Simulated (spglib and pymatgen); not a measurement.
**Cs₂RbScF₆ in Fm-3m**

```cif
data_Cs8F24Rb4Sc4
_chemical_formula_sum 'Cs8 Rb4 Sc4 F24'
_space_group_name_H-M_alt 'Fm-3m'
_space_group_IT_number 225
_space_group_name_Hall '-F 4 2 3'
_cell_length_a 9.51905
_cell_length_b 9.51905
_cell_length_c 9.51905
_cell_angle_alpha 90.000
_cell_angle_beta 90.000
_cell_angle_gamma 90.000
loop_
_atom_site_label
_atom_site_type_symbol
_atom_site_symmetry_multiplicity
_atom_site_Wyckoff_symbol
_atom_site_fract_x
_atom_site_fract_y
_atom_site_fract_z
_atom_site_occupancy
Cs1 Cs 8 c 0.25000 0.25000 0.25000 1
Rb1 Rb 4 b 0.50000 0.50000 0.50000 1
Sc1 Sc 4 a 0.00000 0.00000 0.00000 1
F1 F 24 e 0.00000 0.00000 0.21482 1
```

Task: Describe the stacking of atomic layers parallel to (001) and the surface mesh of an ideal cut.

Result: Surface mesh 6.731 Å × 6.731 Å, angle 90.0°, area 45.31 Å². The stacking repeats (up to a lateral shift) every 4.760 Å. Layers (atoms within 0.1 Å grouped), per mesh:

| layer | height (Å) | atoms | formal charge | gap to next (Å) |
|---|---|---|---|---|
| 1 | 0.00 | F4 Rb Sc | 0 | 2.04 |
| 2 | 2.04 | F | -1 | 0.33 |
| 3 | 2.38 | Cs2 | +2 | 0.33 |
| 4 | 2.71 | F | -1 | 2.04 |

With formal charges Cs +1, Rb +1, Sc +3, F -1: the layers are charged, but a repeat unit that starts at layer 1 has no dipole, Tasker type II (non-polar for that cut).

Structure: Materials Project mp-1111963, relaxed with DFT. Worked out with spglib and pymatgen to 0.01 Å.
